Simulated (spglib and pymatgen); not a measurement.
## Lu(NiGe)₂ in I4/mmm

Space group I4/mmm (No. 139); a = b = 3.986 Å, c = 9.671 Å, α = β = γ = 90.00°

```
atom  site  symmetry       x       y       z
----  ----  --------  ------  ------  ------
Lu      2a     4/mmm  0.0000  0.0000  0.0000
Ni      4d      -4m2  0.0000  0.5000  0.2500
Ge      4e       4mm  0.0000  0.0000  0.3729
```

**Question.** How many optical modes are there at Γ, of which symmetry, and which show in IR and Raman spectra?

**Answer.** Point group 4/mmm, 5 atoms in the primitive cell, 15 modes. Γ = A1g + B1g + 2Eg + 3A2u + 3Eu. Acoustic: A2u + Eu. IR active: 2A2u + 2Eu. Raman active: A1g + B1g + 2Eg. Silent: none. (Labels as in phonopy's character tables, standard setting.)

Coordinates from mp-13399 of the Materials Project (computed, not measured). Worked out with spglib and pymatgen to 0.01 Å.
